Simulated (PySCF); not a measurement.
Gas-phase reaction: Al + 3 H = AlH3

Energies from PySCF, thermal terms from the rigid-rotor harmonic-oscillator model, ideal gas at 1 bar. † marks an energy on the PBE0/def2-TZVP geometry and frequencies; other levels use their own. 6-31G* has spherical d functions here. Open shells (unrestricted): Al (multiplicity 2, electronic degeneracy 6), H (multiplicity 2); the rest are closed-shell singlets. Spin-orbit splitting is ignored; it lowers the true energy and changes the entropy of Al. B3LYP is the form with VWN-RPA correlation. AlH3: computed as isolated molecules; such fragments, hydroxides, amides, oligomers or adducts are transient or little studied in the gas. The harmonic model lacks anharmonicity and excited electronic states, which grow with temperature; levels with a mode under 35 cm⁻¹ are left out.

ΔH° and ΔS° at 298 K: B3LYP/def2-TZVP† -854 kJ, -301 J/K; HF/6-31G* -657 kJ, -302 J/K; M06-2X/def2-TZVP† -839 kJ, -301 J/K; PBE/def2-SVP -819 kJ, -301 J/K; PBE/def2-TZVP† -816 kJ, -301 J/K.

Task: With the heat capacities included, give log10 K (1 bar) at 600, 1000, 1200, 1400, 1600 K from B3LYP/def2-TZVP†, HF/6-31G*, M06-2X/def2-TZVP†, PBE/def2-SVP, PBE/def2-TZVP†.

Result: 
```
T (K)  B3LYP/def2-TZVP†  HF/6-31G*  M06-2X/def2-TZVP†  PBE/def2-SVP  PBE/def2-TZVP†
-----  ----------------  ---------  -----------------  ------------  --------------
600                58.3       41.1               56.9          55.2            55.0
1000               28.0       17.7               27.2          26.2            26.1
1200               20.5       11.8               19.8          19.0            18.8
1400               15.0        7.6               14.4          13.7            13.6
1600               10.9        4.4               10.4           9.8             9.7
```
